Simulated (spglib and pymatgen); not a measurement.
## TbRe2 structure problem

A powder of TbRe2 is hexagonal.

Simulated powder pattern, Cu Kα, λ = 1.54184 Å (kinematic, ideal powder, no thermal factors, no anomalous dispersion; the 18 strongest lines at most, above 1 %, up to 2θ = 90°):

| 2θ (°) | I/Imax (%) |
|---|---|
| 18.92 | 9.0 |
| 33.08 | 22 |
| 36.03 | 63 |
| 38.38 | 9.3 |
| 39.02 | 100 |
| 39.77 | 92 |
| 40.89 | 23 |
| 43.70 | 26 |
| 45.42 | 13 |
| 61.01 | 24 |
| 63.08 | 25 |
| 66.26 | 33 |
| 67.80 | 11 |
| 69.40 | 30 |
| 76.42 | 14 |
| 80.77 | 12 |
| 83.08 | 12 |
| 83.82 | 18 |

Task: Index the lines and give the lattice centring and cell parameters.

Result: Centring P, a = b = 5.417 Å, c = 8.827 Å, α = β = 90.00°, γ = 120.00°. Lines: 18.92° (1 0 -1 0), 33.08° (1 1 -2 0), 36.03° (1 0 -1 3), 38.38° (2 0 -2 0), 39.02° (1 1 -2 2), 39.77° (2 0 -2 1), 40.89° (0004), 43.70° (2 0 -2 2), 45.42° (1 0 -1 4), 61.01° (2 1 -3 3), 63.08° (3 0 -3 2), 66.26° (2 0 -2 5), 67.80° (2 1 -3 4), 69.40° (2 2 -4 0), 76.42° (2 0 -2 6), 80.77° (3 1 -4 3), 83.08° (4 0 -4 1), 83.82° (2 2 -4 4). The structure behind the pattern has space group P6₃/mmc (No. 194); the lines alone need not fix it.

Coordinates from mp-1102249 of the Materials Project (computed, not measured). (spglib and pymatgen; tolerance 0.01 Å.)
